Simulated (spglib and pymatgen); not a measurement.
Space group Pnma (No. 62); a = 10.059 Å, b = 3.410 Å, c = 11.904 Å, α = β = γ = 90.00°

| atom | site | symmetry | x | y | z |
|---|---|---|---|---|---|
| Sr | 4c | .m. | 0.2478 | 0.2500 | 0.6494 |
| Dy | 4c | .m. | 0.0764 | 0.2500 | 0.3889 |
| Dy | 4c | .m. | 0.0782 | 0.2500 | 0.8883 |
| O | 4c | .m. | 0.3738 | 0.2500 | 0.0195 |
| O | 4c | .m. | 0.0139 | 0.7500 | 0.2836 |
| O | 4c | .m. | 0.0739 | 0.2500 | 0.0777 |
| O | 4c | .m. | 0.2880 | 0.2500 | 0.3249 |

Task: Do the factor-group analysis of the Γ-point phonons.

Result: Point group mmm, 28 atoms in the primitive cell, 84 modes. Γ = 14Ag + 7B1g + 14B2g + 7B3g + 7Au + 14B1u + 7B2u + 14B3u. Acoustic: B1u + B2u + B3u. IR active: 13B1u + 6B2u + 13B3u. Raman active: 14Ag + 7B1g + 14B2g + 7B3g. Silent: 7Au. (Labels as in phonopy's character tables, standard setting.)

The structure is the DFT-relaxed one (GGA, GGA+U or r2SCAN) of Materials Project entry mp-556075. By spglib and pymatgen, symprec 0.01 Å.
